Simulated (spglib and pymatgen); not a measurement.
Simulated powder pattern, Fe Kα, λ = 1.93735 Å (kinematic, ideal powder, no thermal factors, no anomalous dispersion; the 14 strongest lines at most, above 1 %, up to 2θ = 90°):

```json
[
 {"2θ (°)": "12.08", "I/Imax (%)": "18"},
 {"2θ (°)": "36.80", "I/Imax (%)": "7.1"},
 {"2θ (°)": "37.29", "I/Imax (%)": "100"},
 {"2θ (°)": "37.31", "I/Imax (%)": "50"},
 {"2θ (°)": "52.31", "I/Imax (%)": "16"},
 {"2θ (°)": "52.35", "I/Imax (%)": "32"},
 {"2θ (°)": "55.18", "I/Imax (%)": "53"},
 {"2θ (°)": "63.48", "I/Imax (%)": "6.5"},
 {"2θ (°)": "68.47", "I/Imax (%)": "8.9"},
 {"2θ (°)": "68.51", "I/Imax (%)": "18"},
 {"2θ (°)": "79.49", "I/Imax (%)": "9.9"},
 {"2θ (°)": "88.94", "I/Imax (%)": "5.6"},
 {"2θ (°)": "88.99", "I/Imax (%)": "5.6"},
 {"2θ (°)": "89.04", "I/Imax (%)": "5.6"}
]
```

Q: Which structure gives this pattern?
A) NaSr2(SnAs)6, C2/m (No. 12), a = 7.2459 Å, b = 12.5491 Å, c = 9.5213 Å, α = γ = 90.00°, β = 104.76°
B) Ba2Na(SnAs)6, C2/m (No. 12), a = 7.3206 Å, b = 12.6626 Å, c = 9.8187 Å, α = γ = 90.00°, β = 104.47°
C) NaSr2(FeAs)6, C2/m (No. 12), a = 16.2617 Å, b = 5.5159 Å, c = 6.5174 Å, α = γ = 90.00°, β = 110.88°

A: A, NaSr2(SnAs)6, C2/m (No. 12), a = 7.2459 Å, b = 12.5491 Å, c = 9.5213 Å, α = γ = 90.00°, β = 104.76°

Other candidates: NaSr2(FeAs)6, DFT-relaxed, Materials Project mp-1220955; Ba2Na(SnAs)6, DFT-relaxed, Materials Project mp-1228433.

Coordinates from mp-1220888 of the Materials Project (computed, not measured). Analysis: spglib and pymatgen, 0.01 Å.
